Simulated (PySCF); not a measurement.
Gas-phase reaction: 2 Ge(CH₃)₄ → 2 CH₃GeH₃ + 3 C₂H₂ (acetylene) + 6 H

Computed with PySCF and rigid-rotor harmonic-oscillator thermochemistry at 1 bar. † marks an energy on the PBE0/def2-TZVP geometry and frequencies; other levels use their own. CCSD(T) freezes the core. 6-31G* has spherical d functions here. Open shells (unrestricted): H (multiplicity 2); the rest are closed-shell singlets. Ge: all electrons, no relativistic terms. CCSD(T) isn't extrapolated to the basis-set limit.

CCSD(T)/def2-SVP† gives ΔH°(298 K) = 2198 kJ.

**Question.** What do r2SCAN/def2-TZVP†, PBE0/def2-TZVP, HF/6-31G* give?

**Answer.** r2SCAN/def2-TZVP†: 2324 kJ; PBE0/def2-TZVP: 2318 kJ; HF/6-31G*: 1913 kJ. For scale, ΔH°(298 K) is 2198 kJ at this level, 2308 kJ at ωB97M-V/def2-TZVP†, and runs from 1877 to 2556 kJ over the 18 levels computed.
